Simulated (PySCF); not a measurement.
H2I2Si, SMILES I[SiH2]I, singlet, CAM-B3LYP/def2-SVP optimised geometry.

```
5

Si    -0.99    -0.34     0.00
I      1.45    -0.34     0.00
I     -1.91    -1.45    -1.97
H     -1.45     1.07     0.00
H     -1.45    -1.07     1.20
```

Density from CAM-B3LYP/def2-TZVP, def2 effective core potentials past Kr (PySCF) at that geometry. The core electrons that the potentials of I replace are not part of the density.

Minimum of the electron density along straight lines between bonded atoms, close to the bond critical point (lines longer than 1.1 times the sum of covalent radii, or with two minima, are not listed):

```tsv
bond	length / Å	ρ at the minimum / e bohr⁻³	∇²ρ there / e bohr⁻⁵	position (fraction from the first atom)
Si1–I2	2.445	0.083	-0.07	0.35
Si1–I3	2.445	0.083	-0.07	0.35
Si1–H4	1.480	0.127	0.13	0.49
Si1–H5	1.480	0.127	0.13	0.49
```
